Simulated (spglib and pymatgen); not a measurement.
## ScCu4Sn: a form to analyse

An unreduced description of a crystal follows.

```yaml
crystal:
  lattice:
    - [-3.63184, -1.58981, 7.74605]
    - [3.65903, -2.84466, -5.38504]
    - [3.99629, -3.02130, -0.37558]
  atoms:
    - { symbol: Cu, position: [0.45111, 0.26985, 0.32770] }
    - { symbol: Cu, position: [0.45111, 0.26985, 0.82546] }
    - { symbol: Cu, position: [0.94887, 0.76761, 0.32770] }
    - { symbol: Cu, position: [0.94887, 0.26537, 0.82994] }
    - { symbol: Sc, position: [0.19999, 0.39317, 0.32770] }
    - { symbol: Sn, position: [0.69999, 0.14317, 0.32770] }
```

### Question
What is the symmetry of this crystal? Give space group, standard cell and sites.

### Answer
Cubic, point group -43m, Pearson symbol cF24; the primitive cell holds 6 atoms. Sites, in one of the equivalent choices of origin:

Space group F-43m (No. 216); a = 7.1049 Å, b = 7.1049 Å, c = 7.1049 Å, α = 90.00°, β = 90.00°, γ = 90.00°

| atom | site | symmetry | x | y | z |
|---|---|---|---|---|---|
| Sc | 4a | -43m | 0.0000 | 0.0000 | 0.0000 |
| Cu | 16e | .3m | 0.3744 | 0.3744 | 0.3744 |
| Sn | 4d | -43m | 0.7500 | 0.7500 | 0.7500 |

Coordinates from mp-1072944 of the Materials Project (computed, not measured). By spglib and pymatgen, symprec 0.01 Å.
